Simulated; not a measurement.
# What Cs3SeBr (built on the sites of a database entry of K3BrO) distorts into, part 3 of 3

Aim: this structure of Cs3SeBr (built on the sites of a database entry of K3BrO) is to be tested for unstable modes, and one is followed downhill.

DFT PBE, scalar-relativistic, plane waves, norm-conserving pseudopotentials.

So far. Step 5 (Energy along the mode, all amplitudes (two of the runs …): The lowest of the steps tried is the last one, at 0.6 Å, 19.5 meV/atom below the parent; the bottom of the well need not coincide with a step. Step 7 (The new phase in its own primitive cell): The largest force component left is 0.16 meV/Å and the pressure is 0.001 GPa, within the tolerances set. The cell now holds 66.02 Å³/atom. The relaxed cell has a = 6.813, c = 7.112 Å (conventional setting).

The structure was built from a prototype and need not be the compound's stable phase.

## Step 8: Modes of the new phase

A relaxed structure may still be a saddle point, so its zone-centre modes are computed. The response to a homogeneous field gives the Born charges and the dielectric tensor.

The input, input.yaml:

```yaml
crystal:
  lattice:
    - [6.812760158, 0.0, 0.0]
    - [0.0, 6.812760158, 0.0]
    - [0.0, 0.0, 7.1119856179]
  atoms:
    - { symbol: Cs, position: [0.0, 0.5, 0.9186927705] }
    - { symbol: Cs, position: [0.0, 0.0, 0.4978556624] }
    - { symbol: Cs, position: [0.5, 0.0, 0.9186927705] }
    - { symbol: Br, position: [0.5, 0.5, 0.6840988533] }
    - { symbol: Se, position: [0.0, 0.0, 0.0211574708] }
kpoints:
  mp_grid: { grid: [4, 4, 4] }
hamiltonian:
  xc: pbe
  pseudopotentials: { kind: nc }
scf:
  occupations: { method: fixed }
output:
  eigenvalues: true
phonons:
  method: dfpt
  dielectric: true
  rigid_motions: translations
```

Run with:

```bash
$ dft run input.yaml --threads 8 --pin off --max-ram 14336MiB --backend cpu --events-out ev --progress --plain --runs-dir out
```

Numbers of over 12 decimals in the logs are rounded to 6 here.

Output:

```text
[...]
Crystal: 5 atoms, lattice volume = 330.094 Å³
Basis set: ecut = 1170.089609 eV, 30007 PW (Γ), exchange–correlation on 160×160×160 points (8 copies of the dense FFT grid, shifted against one another)
Bands: 30, of which v1, the nominal top of the filled ones, is band 25 counted from 1 (24 counted from 0)
Symmetry: 8 space group operations
k-points: 36 of 64 (irreducible under 1 space group operation, time reversal used)
[...]
SCF iter   1: F=—  HF=-5747.910488 eV  |F-HF|=—  |Δ(HF+E_count)|=         —  Δρ=3.35e-2  dr2=6.81e0  ethr=3.10e-3  ⟨swp⟩=6.6  Hψ=4522  notcnv=0  defer=88
[...]
SCF iter  12: F=-5745.375096 eV  HF=-5745.375096 eV  |F-HF|=1.64e-11  |Δ(HF+E_count)|=  3.76e-10  Δρ=6.93e-8  dr2=2.20e-11  ethr=1.00e-12  ⟨swp⟩=22.2  Hψ=10218  notcnv=0
SCF 1 converged in 12 iterations: F = -5745.375096 eV  dr2 = 2.20e-11
DFPT response loops at Γ: preconditioner auto → none (the input reference at scf.mixing.eps_inf says where Resta's filter doesn't serve); β = 0.50; Broyden in place of MSR1
── the response to a field inside a basis, on 6×6×6 k-points: an SCF that follows is theirs, and a resumed run solves both again ──
Bands: 26, of which v1, the nominal top of the filled ones, is band 25 counted from 1 (24 counted from 0)
k-points: 18 of 216 (time reversal used)
[...]
Eigensolver: Dense (18 Hₖ)
SCF iter   1: F=—  HF=-5745.319812 eV  |F-HF|=—  |Δ(HF+E_count)|=         —  Δρ=1.67e-4  dr2=1.77e-5  ethr=1.00e-1
[...]
SCF iter   4: F=-5745.319829 eV  HF=-5745.319829 eV  |F-HF|=4.63e-9  |Δ(HF+E_count)|=   1.90e-8  Δρ=1.88e-6  dr2=1.01e-8  ethr=2.21e-10
SCF 1 converged in 4 iterations: F = -5745.319829 eV  dr2 = 1.01e-8
[...]
SCF converged after 12 iterations
Free energy (F): -5745.375096 eV
[...]
Internal energy: -5745.375096 eV  (E = F + TS)
E sigma→0 (E₀):  -5745.375096 eV
Fermi energy:    2.315234 eV
[...]
--- Band table (eV; the first three rows and the last of 36) ---
  k-point 0: bands = [... 21 lower, -0.0198, 2.1889, 2.3152, 2.3152, 3.5230, 4.9546, 5.4208, 5.8324, ... 1 higher]
  k-point 1: bands = [... 21 lower, -0.0227, 1.7979, 2.2943, 2.2943, 3.8616, 5.2017, 5.5106, 5.7757, ... 1 higher]
  k-point 2: bands = [... 21 lower, -0.0251, 1.4732, 2.2743, 2.2743, 4.4403, 5.0976, 5.5877, 5.6282, ... 1 higher]
  k-point 35: bands = [... 21 lower, 0.0960, 1.5183, 1.5680, 1.5680, 5.1007, 5.4322, 5.8629, 5.8629, ... 1 higher]
--- Phonons (Γ-DFPT): 9 representative perturbations + reference, on 36 of 64 k-points (Σ response iterations 31) ---
  k mesh reduced under 1 symmetry operation, with k and −k counted as one. Each operation leaves every solved perturbation unchanged. A smaller set is not considered because the run solves the response to a homogeneous field
  ASR residual: 1.455e-4 → 0.000e0 eV/Å²; symmetrization residual: 1.014e-4 eV/Å²
  ASR residual per site (eV/Å²): 7.61e-5 5.20e-5 7.61e-5 5.24e-5 1.46e-4
[...]
ε∞ (high-frequency dielectric tensor):
        2.703714     0.000000    -0.000000
        0.000000     2.703714     0.000000
       -0.000000     0.000000     2.625031
  softest optical mode at Γ: -17.99 cm⁻¹; the repairs (sum rule, projections) moved no ω² at Γ by more than (2.40 cm⁻¹)²
  Born effective charges Z* (e; rows j = field, columns β = displacement):
    site 0:
         1.07693    0.00000   -0.00000
         0.00000    1.57267    0.00000
         0.00000    0.00000    0.70445
    site 1:
         0.91398    0.00000   -0.00000
         0.00000    0.91398    0.00000
        -0.00000    0.00000    1.84970
    site 2:
         1.57267    0.00000   -0.00000
         0.00000    1.07693    0.00000
        -0.00000    0.00000    0.70445
    site 3:
        -1.36631    0.00000    0.00000
         0.00000   -1.36631    0.00000
         0.00000    0.00000   -0.95270
    site 4:
        -2.19727    0.00000    0.00000
         0.00000   -2.19727    0.00000
         0.00000    0.00000   -2.30590
  Z* charge neutrality: 6.604e-3 e pre-enforcement
  solved inside a basis spanned on kpoints, on 6×6×6 k-points, its susceptibility summed on 8×8×8: ε∞ is read to err by 7.7e-3, Z* by 2.4e-2 e (field_mesh: kpoints solves on kpoints); Z* is corrected for what the basis lacks
  optical modes at Γ without the LO–TO term, one row a degenerate level:
      ω (cm⁻¹)  modes    IR ((D/Å)²/amu)
        -17.99      2             0.5508
         28.47      1             0.0000
         40.78      2             1.1411
         42.17      1             0.2421
         45.02      2             0.4810
         48.94      1             0.2598
         91.88      1             2.0797
         98.87      2             3.2774
  optical modes at Γ + LO–TO along q̂ = [1.0000, 0.0000, 0.0000]:
      ω (cm⁻¹)  modes    IR ((D/Å)²/amu)
        -17.99      1             0.2754
         -7.54      1             0.0423
         28.47      1             0.0000
         40.78      1             0.5706
         42.17      1             0.2421
         43.59      1             0.0069
         45.02      1             0.2405
         48.94      1             0.2598
         56.32      1             0.3547
         91.88      1             2.0797
         98.87      1             1.6387
        120.98      1             2.3212
  optical modes at Γ + LO–TO along q̂ = [0.0000, 1.0000, 0.0000]:
      ω (cm⁻¹)  modes    IR ((D/Å)²/amu)
        -17.99      1             0.2754
         -7.54      1             0.0423
[...]
56.32      1             0.3547
         91.88      1             2.0797
         98.87      1             1.6387
        120.98      1             2.3212
  optical modes at Γ + LO–TO along q̂ = [0.0000, 0.0000, 1.0000]:
      ω (cm⁻¹)  modes    IR ((D/Å)²/amu)
        -17.99      2             0.5508
         28.47      1             0.0000
         40.78      2             1.1411
         44.28      1             0.0190
         45.02      2             0.4810
         53.50      1             0.1129
         98.87      2             3.2774
        118.94      1             2.4497
```

Run time: 5.1 min. Hardware: 8 threads of Arm Neoverse V2, shared host; peak memory 8.3 GiB; 39 min of CPU time.

Numbers from this step:

| Item | Value |
| --- | --- |
| sum-rule residual before enforcement | 1.46e-4 eV/Å² |
| miss of the charge sum rule | 0.006604 e |
| estimated error of the dielectric tensor | 0.007742 |
| estimated error of the Born charges | 0.02437 e |
| point group | 4mm |
| highest optical mode at the zone centre (no LO-TO term) | 98.87 cm⁻¹ |
| lowest optical zone-centre mode | -17.99 cm⁻¹ |
| mean high-frequency dielectric constant | 2.677 |
| largest Born charge (third of the trace) | -2.233 e |
| top of the zone-centre spectrum with the field | 121.0 cm⁻¹ |

Without the LO-TO term. Patterns of degenerate modes are one choice out of their space. Modes at Γ, with each element's share of the kinetic energy (negative means imaginary):

```tsv
mode	frequency (cm⁻¹)	symmetry	Cs %	Br %	Se %
1	-18.0	E	79	21	0
2	-18.0	E	79	21	0
3	0.0	acoustic	72	14	14
4	0.0	acoustic	72	14	14
5	0.0	acoustic	72	14	14
6	28.5	B1	100	0	0
7	40.8	E	77	2	20
8	40.8	E	77	2	20
9	42.2	A1	16	78	6
10	45.0	E	29	62	9
11	45.0	E	29	62	9
12	48.9	A1	78	7	14
13	91.9	A1	34	0	66
14	98.9	E	44	0	56
15	98.9	E	44	0	56
```

Displacements in mode 2 (-18.0 cm⁻¹), the largest set to 1:
```
Cs1  0.03 -0.05  0.00
Cs2 -0.08  1.00  0.00
Cs3  0.00 -0.45  0.00
Br4  0.06 -0.73  0.00
Se5  0.01 -0.10  0.00
```

Displacements in mode 11 (45.0 cm⁻¹), the largest set to 1:
```
Cs1  0.01 -0.35  0.00
Cs2 -0.01  0.27  0.00
Cs3  0.01 -0.30  0.00
Br4 -0.03  1.00  0.00
Se5  0.01 -0.38  0.00
```

Optical modes at the zone centre, without and with the macroscopic field of the longitudinal modes; each column is sorted by frequency, so a row need not hold one and the same mode. Modes with and without the field, by row:

```tsv
rank among optical modes	no field (cm⁻¹)	q along (1, 0, 0) (cm⁻¹)	q along (0, 0, 1) (cm⁻¹)
1	-18	-18	-18
2	-18	-7.5	-18
3	28.5	28.5	28.5
4	40.8	40.8	40.8
5	40.8	42.2	40.8
6	42.2	43.6	44.3
7	45	45	45
8	45	48.9	45
9	48.9	56.3	53.5
10	91.9	91.9	98.9
11	98.9	98.9	98.9
12	98.9	121	118.9
```

Born charge (rows field, columns displacement) (e), principal values of the symmetric part by kind of site:

```tsv
atom	atoms with these values	low	middle	high	mean
Cs1	2	0.70	1.08	1.57	1.12
Cs2	1	0.91	0.91	1.85	1.23
Br4	1	-1.37	-1.37	-0.95	-1.23
Se5	1	-2.31	-2.20	-2.20	-2.23
```

In full for Br4:

```
-1.37  0.00  0.00
 0.00 -1.37  0.00
 0.00  0.00 -0.95
```

High-frequency dielectric tensor:

```
2.70 0.00 0.00
0.00 2.70 0.00
0.00 0.00 2.62
```

Transverse modes; imaginary modes are left out. Lines of the infrared spectrum (strongest = 100):

```tsv
position (cm⁻¹)	relative intensity
28	0.0
41	35
42	7.4
45	15
49	7.9
92	63
99	100
```

Before it was imposed, the acoustic sum rule was missed by 1.5e-4 eV/Å² and the charge sum rule by 0.0066 e. Small misses are needed for a sound result but don't prove that mesh and cutoff are converged. The lowest optical mode is imaginary, 18.0i cm⁻¹, so the energy falls along it.

## Step 9: Results

| Property | Result |
| --- | --- |
| unstable mode of the parent | q = (0, 0, 0), 38i cm⁻¹ |
| depth at the lowest point sampled | 19.5 meV/atom |
| largest atomic shift at that point | 0.6 Å |
| space group reached (within 0.01 Å) | P4mm |
| energy gained over the parent (first relaxation, on the mesh of the frozen mode) | 51.0 meV/atom |
| volume per atom, phase reached | 66.0 Å³ |
| gap on the k-mesh, phase reached | 1.21 eV |
| lowest optical zone-centre mode, phase reached | -18.0 cm⁻¹ |
| highest optical mode at the zone centre (no LO-TO term), phase reached | 98.9 cm⁻¹ |

What this shows: Along this mode the structure falls into P4mm, 51.0 meV/atom below the parent. At the parent's cell the well is 19.50 meV/atom deep on the steps tried, with its lowest point at a shift of 0.6 Å. That is the last step tried, so the steps alone don't bracket the bottom of the well. Relaxing atoms and cell changes the gain by +31.54 meV/atom against the lowest step (energies at zero smearing). Most of the total comes from this relaxation. The new phase still has an imaginary mode at the zone centre of its cell, so it is a saddle point on the way to a lower structure. Of the 4 patterns followed to their end from this parent, this one ends 1.08 meV/atom above the lowest, Amm2. Another end point lies within 1 meV/atom; how such a difference moves with mesh and cutoff was not tested. Each path keeps the symmetry of its pattern, so a lower phase may lie along a pattern not tried. Spin-orbit coupling is left out, which can matter for the heavy elements here. The starting cell was built on a prototype and not taken from a measurement, so the phase need not exist.

[Logs are printed without paths, hosts, clocks, repeated set-up lines and the standing remarks that a program may print on its own settings, such as how far it seeks lower states.]

[Hosts, paths, dates, database ids (printed as entryN), source tags and the programs' standing remarks are cut or masked in the printed files.]
